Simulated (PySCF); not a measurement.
Gas-phase reaction: CO + N2O = CO2 + 2 N

Computed with PySCF and rigid-rotor harmonic-oscillator thermochemistry at 1 bar. 'Table' is the NASA 1993 thermochemical table (part measured, part estimated). † marks an energy on the PBE0/def2-TZVP geometry and frequencies; other levels use their own. CCSD(T) freezes the core. 6-31G* has spherical d functions here. Open shells (unrestricted): N (multiplicity 4); the rest are closed-shell singlets. B3LYP is the form with VWN-RPA correlation. CCSD(T) isn't extrapolated to the basis-set limit.

B3LYP/6-31G* gives ΔH°(298 K) = 568.4 kJ.

Q: What does CCSD(T)/def2-TZVPP† give, and where does the table lie?

A: CCSD(T)/def2-TZVPP†: 530.5 kJ. Table: 580.8 kJ.
